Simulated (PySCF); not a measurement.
Gas-phase reaction: 2 AsH₃ + 3 O → 2 As + 3 H₂O

Computed with PySCF and rigid-rotor harmonic-oscillator thermochemistry at 1 bar. † marks an energy on the PBE0/def2-TZVP geometry and frequencies; other levels use their own. CCSD(T) freezes the core. Open shells (unrestricted): O (multiplicity 3, electronic degeneracy 9), As (multiplicity 4); the rest are closed-shell singlets. Spin-orbit splitting is ignored; it lowers the true energy and changes the entropy of O. B3LYP is the form with VWN-RPA correlation. As: all electrons, no relativistic terms. CCSD(T) isn't extrapolated to the basis-set limit; its ΔH°(298 K) is -910.3 kJ in def2-SVP and -976.0 kJ in def2-TZVPP. The harmonic model lacks anharmonicity and excited electronic states, which grow with temperature; levels with a mode under 35 cm⁻¹ are left out.

ΔH° and ΔS° at 298 K: B3LYP/def2-TZVP† -932 kJ, -16 J/K; BLYP/def2-TZVP† -960 kJ, -16 J/K; CCSD(T)/def2-TZVPP† -976 kJ, -16 J/K; PBE/def2-SVP -962 kJ, -16 J/K; PBE/def2-TZVP† -1014 kJ, -16 J/K; r2SCAN/def2-TZVP† -950 kJ, -16 J/K.

With the heat capacities included, give log10 K (1 bar) at 600, 1200, 1400, 2000, 2500 K from B3LYP/def2-TZVP†, BLYP/def2-TZVP†, CCSD(T)/def2-TZVPP†, PBE/def2-SVP, PBE/def2-TZVP†, r2SCAN/def2-TZVP†.


```
T (K)  B3LYP/def2-TZVP†  BLYP/def2-TZVP†  CCSD(T)/def2-TZVPP†  PBE/def2-SVP  PBE/def2-TZVP†  r2SCAN/def2-TZVP†
-----  ----------------  ---------------  -------------------  ------------  --------------  -----------------
600                80.3             82.7                 84.1          82.8            87.4               81.8
1200               39.3             40.5                 41.2          40.6            42.9               40.1
1400               33.4             34.4                 35.0          34.5            36.4               34.0
2000               22.6             23.3                 23.7          23.3            24.7               23.0
2500               17.5             18.0                 18.4          18.0            19.2               17.8
```
